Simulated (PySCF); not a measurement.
Gas-phase reaction: InCH₃ + 2 NH₃ + 2 CH₂ ⇌ In(CH₃)₃ + 2 NH₂

Method: PySCF energies plus ideal-gas RRHO corrections (1 bar). † marks an energy on the PBE0/def2-TZVP geometry and frequencies; other levels use their own. MP2 and CCSD(T) freeze the core. Open shells (unrestricted): CH₂ (multiplicity 3), NH₂ (multiplicity 2); the rest are closed-shell singlets. B3LYP is the form with VWN-RPA correlation. In: scalar-relativistic def2 core potential, no spin-orbit coupling. InCH₃: computed as isolated molecules; such fragments, hydroxides, amides, oligomers or adducts are transient or little studied in the gas. MP2 isn't extrapolated to the basis-set limit. CCSD(T) isn't extrapolated to the basis-set limit.

MP2/def2-TZVPP† gives ΔH°(298 K) = -396 kJ.

Problem. What do PBE0/def2-TZVP, CCSD(T)/def2-SVP†, B3LYP/def2-TZVP† give?

Solution. PBE0/def2-TZVP: -402 kJ; CCSD(T)/def2-SVP†: -383 kJ; B3LYP/def2-TZVP†: -379 kJ. For scale, ΔH°(298 K) is -396 kJ at this level, -417 kJ at ωB97M-V/def2-TZVP†, and runs from -466 to -260 kJ over the 15 levels computed.
